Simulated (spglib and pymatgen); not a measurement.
V3P: one structure

Space group P4₂/n, origin choice 1 (No. 86); a = b = 9.299 Å, c = 4.721 Å, α = β = γ = 90.00°

```tsv
atom	site	symmetry	x	y	z
V	8g	1	0.0101	0.1478	0.7369
V	8g	1	0.2846	0.1957	0.0098
V	8g	1	0.5831	0.0915	0.0184
P	8g	1	0.0202	0.2081	0.2344
```

List the spots of the zero-order Laue zone for the beam along [210].

one of each Friedel pair, out to 0.85 1/Å (kinematic intensities, thin crystal, no double diffraction; above 0.5 % of the strongest):

```tsv
hkl	g (1/Å)	d (Å)	I (%)
002	0.424	2.361	1.9
2 -4 0	0.481	2.079	89
1 -2 2	0.487	2.053	0.8
1 -2 -2	0.487	2.053	0.8
2 -4 1	0.526	1.903	15
2 -4 -1	0.526	1.903	15
2 -4 2	0.641	1.560	1.0
2 -4 -2	0.641	1.560	1.0
2 -4 3	0.797	1.255	0.6
2 -4 -3	0.797	1.255	0.6
004	0.847	1.180	100
```

The structure is the DFT-relaxed one (GGA, GGA+U or r2SCAN) of Materials Project entry mp-18350. (spglib and pymatgen; tolerance 0.01 Å.)
